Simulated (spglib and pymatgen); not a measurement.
# Na2MgCrF7: one structure

```
CELL_PARAMETERS angstrom
     -3.63518     5.20821     3.75391
      3.63518    -5.20821     3.75391
      3.63518     5.20821    -3.75391
ATOMIC_POSITIONS crystal
  Na 0.00000 0.00000 0.00000
  Na 0.50000 0.00000 0.50000
  Na 0.00000 0.50000 0.00000
  Na 0.00000 0.00000 0.50000
  Mg 0.50000 0.00000 0.00000
  Mg 0.50000 0.50000 0.50000
  Cr 0.50000 0.50000 0.00000
  Cr 0.00000 0.50000 0.50000
  F  0.82111 0.72944 0.09167
  F  0.17889 0.27056 0.90833
  F  0.13777 0.72944 0.40833
  F  0.86223 0.27056 0.59167
  F  0.54862 0.62912 0.31228
  F  0.45138 0.37088 0.68772
  F  0.81684 0.23634 0.18772
  F  0.18316 0.76366 0.81228
  F  0.45138 0.76366 0.08050
  F  0.54862 0.23634 0.91950
  F  0.18316 0.37088 0.41950
  F  0.81684 0.62912 0.58050
  F  0.60156 0.85156 0.75000
  F  0.39844 0.14844 0.25000
```

### Question
Find the space group, the conventional cell and the occupied Wyckoff positions.

### Answer
Orthorhombic, point group mmm, Pearson symbol oI44; the primitive cell holds 22 atoms. Sites, in one of the equivalent choices of origin:

Space group Imma (No. 74); a = 7.270 Å, b = 10.416 Å, c = 7.508 Å, α = 90.00°, β = 90.00°, γ = 90.00°

```tsv
atom	site	symmetry	x	y	z
Na	4a	2/m..	0.0000	0.0000	0.0000
Na	4d	.2/m.	0.2500	0.2500	0.7500
Mg	4c	.2/m.	0.2500	0.2500	0.2500
Cr	4b	2/m..	0.0000	0.0000	0.5000
F	8h	m..	0.0000	0.0917	0.7294
F	16j	1	0.3036	0.1159	0.0673
F	4e	mm2	0.0000	0.2500	0.1484
```

Structure: Materials Project mp-1210432, relaxed with DFT. Worked out with spglib and pymatgen to 0.01 Å.
